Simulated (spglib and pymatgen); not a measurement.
# K2NdI5: one structure

Space group Pnma (No. 62); a = 14.428 Å, b = 9.845 Å, c = 9.183 Å, α = β = γ = 90.00°

| atom | site | symmetry | x | y | z |
|---|---|---|---|---|---|
| K | 8d | 1 | 0.1734 | 0.0029 | 0.9449 |
| Nd | 4c | .m. | 0.0058 | 0.2500 | 0.4183 |
| I | 4c | .m. | 0.1815 | 0.2500 | 0.6297 |
| I | 8d | 1 | 0.0779 | 0.5462 | 0.3314 |
| I | 4c | .m. | 0.0074 | 0.2500 | 0.0658 |
| I | 4c | .m. | 0.2919 | 0.2500 | 0.1647 |

Task: List the strongest reflections for Cu Kα radiation (λ = 1.54184 Å).

Result: Simulated powder pattern, Cu Kα, λ = 1.54184 Å (kinematic, ideal powder, no thermal factors, no anomalous dispersion; the 30 strongest lines at most, above 1 %, up to 2θ = 90°):

```json
[
 {"2θ (°)": "11.42", "d (Å)": "7.747", "I/Imax (%)": "53", "hkl": "(101)"},
 {"2θ (°)": "12.27", "d (Å)": "7.214", "I/Imax (%)": "36", "hkl": "(200)"},
 {"2θ (°)": "13.18", "d (Å)": "6.715", "I/Imax (%)": "12", "hkl": "(011)"},
 {"2θ (°)": "18.02", "d (Å)": "4.922", "I/Imax (%)": "28", "hkl": "(020)"},
 {"2θ (°)": "23.93", "d (Å)": "3.718", "I/Imax (%)": "66", "hkl": "(221)"},
 {"2θ (°)": "26.55", "d (Å)": "3.357", "I/Imax (%)": "89", "hkl": "(401)+(022)"},
 {"2θ (°)": "26.84", "d (Å)": "3.321", "I/Imax (%)": "43", "hkl": "(302)"},
 {"2θ (°)": "27.27", "d (Å)": "3.270", "I/Imax (%)": "100", "hkl": "(122)"},
 {"2θ (°)": "27.69", "d (Å)": "3.221", "I/Imax (%)": "33", "hkl": "(321)"},
 {"2θ (°)": "28.08", "d (Å)": "3.178", "I/Imax (%)": "33", "hkl": "(411)"},
 {"2θ (°)": "28.89", "d (Å)": "3.090", "I/Imax (%)": "33", "hkl": "(031)"},
 {"2θ (°)": "29.34", "d (Å)": "3.044", "I/Imax (%)": "65", "hkl": "(222)"},
 {"2θ (°)": "29.84", "d (Å)": "2.995", "I/Imax (%)": "39", "hkl": "(103)"},
 {"2θ (°)": "29.91", "d (Å)": "2.987", "I/Imax (%)": "14", "hkl": "(230)"},
 {"2θ (°)": "30.73", "d (Å)": "2.910", "I/Imax (%)": "51", "hkl": "(420)"},
 {"2θ (°)": "31.49", "d (Å)": "2.841", "I/Imax (%)": "18", "hkl": "(231)"},
 {"2θ (°)": "33.07", "d (Å)": "2.709", "I/Imax (%)": "47", "hkl": "(213)"},
 {"2θ (°)": "36.51", "d (Å)": "2.461", "I/Imax (%)": "46", "hkl": "(040)"},
 {"2θ (°)": "37.43", "d (Å)": "2.403", "I/Imax (%)": "26", "hkl": "(521)"},
 {"2θ (°)": "39.69", "d (Å)": "2.271", "I/Imax (%)": "22", "hkl": "(413)"},
 {"2θ (°)": "41.81", "d (Å)": "2.161", "I/Imax (%)": "31", "hkl": "(620)"},
 {"2θ (°)": "42.27", "d (Å)": "2.138", "I/Imax (%)": "23", "hkl": "(233)"},
 {"2θ (°)": "42.43", "d (Å)": "2.130", "I/Imax (%)": "14", "hkl": "(602)"},
 {"2θ (°)": "43.69", "d (Å)": "2.072", "I/Imax (%)": "11", "hkl": "(304)"},
 {"2θ (°)": "44.65", "d (Å)": "2.029", "I/Imax (%)": "14", "hkl": "(333)"},
 {"2θ (°)": "45.71", "d (Å)": "1.985", "I/Imax (%)": "19", "hkl": "(441)"},
 {"2θ (°)": "47.05", "d (Å)": "1.931", "I/Imax (%)": "25", "hkl": "(523)"},
 {"2θ (°)": "47.82", "d (Å)": "1.902", "I/Imax (%)": "13", "hkl": "(433)"},
 {"2θ (°)": "54.85", "d (Å)": "1.674", "I/Imax (%)": "14", "hkl": "(225)"},
 {"2θ (°)": "65.12", "d (Å)": "1.432", "I/Imax (%)": "17", "hkl": "(226)"}
]
```

Coordinates from mp-1211886 of the Materials Project (computed, not measured). Analysis: spglib and pymatgen, 0.01 Å.
